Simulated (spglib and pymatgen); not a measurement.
```
CELL_PARAMETERS angstrom
      5.64557     0.00000     0.00000
      0.11469     5.66078     0.00000
      0.03623     0.07492     8.03916
ATOMIC_POSITIONS crystal
  Cu 0.00000 0.50000 0.00000
  Cu 0.50000 0.00000 0.00000
  Cu 0.00000 0.50000 0.50000
  Cu 0.50000 0.00000 0.50000
  Ag 0.47330 0.50760 0.74990
  Ag 0.52670 0.49240 0.25010
  Ag 0.97380 0.99760 0.75040
  Ag 0.02620 0.00240 0.24960
  F  0.71350 0.71320 0.96020
  F  0.28650 0.28680 0.03980
  F  0.79870 0.22530 0.03350
  F  0.20130 0.77470 0.96650
  F  0.71560 0.71660 0.54180
  F  0.28440 0.28340 0.45820
  F  0.77300 0.20010 0.46680
  F  0.22700 0.79990 0.53320
  F  0.01980 0.42950 0.73740
  F  0.98020 0.57050 0.26260
  F  0.50500 0.07450 0.76220
  F  0.49500 0.92550 0.23780
```

Give the reciprocal lattice vectors (with 2π) and the volume of the Brillouin zone.

rows in 1/Å:
```
 1.1129  -0.0225  -0.0048
 0.0000   1.1100  -0.0103
 0.0000   0.0000   0.7816
```

Zone volume 0.9655 Å⁻³.

Reduce the Γ-centred 8×8×6 Monkhorst–Pack mesh by symmetry and time reversal: how many points are left?

196 of 384.

Structure: Materials Project mp-1188802, relaxed with DFT. Worked out with spglib and pymatgen to 0.01 Å.
